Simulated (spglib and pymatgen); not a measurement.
This cell was written in a non-standard basis with a shifted origin.

```xyz
8
Lattice="1.9975 -3.4116 -4.6808 -8.8554 -4.7277 -4.3431 -9.3484 -0.4816 -3.6384" Properties=species:S:1:pos:R:3 pbc="T T T"
Cu    -7.3600    -4.1608    -6.1982
Cu    -8.3587    -2.4550    -3.8579
Sb   -16.0416    -4.9865    -7.2963
Sb    -8.5324    -6.3569    -7.1029
Sb   -12.0342    -4.4016    -8.0174
Sb   -13.0329    -2.6958    -5.6771
Sm   -10.4654    -4.6993    -5.1261
Sm   -14.1087    -6.6442    -9.2731
```

**Question.** Reduce this cell to its standard setting and name the space group.

**Answer.** Tetragonal, point group 4/mmm, Pearson symbol tP8; the primitive cell holds 8 atoms. Sites, in one of the equivalent choices of origin:

Space group P4/nmm, origin choice 1 (No. 129); a = 4.3323 Å, b = 4.3323 Å, c = 10.0430 Å, α = 90.00°, β = 90.00°, γ = 90.00°

```
atom  site  symmetry       x       y       z
----  ----  --------  ------  ------  ------
Sm      2c       4mm  0.5000  0.0000  0.2483
Cu      2b      -4m2  0.5000  0.5000  0.5000
Sb      2a      -4m2  0.0000  0.0000  0.0000
Sb      2c       4mm  0.0000  0.5000  0.3482
```

Structure: Materials Project mp-1080116, relaxed with DFT. (spglib and pymatgen; tolerance 0.01 Å.)
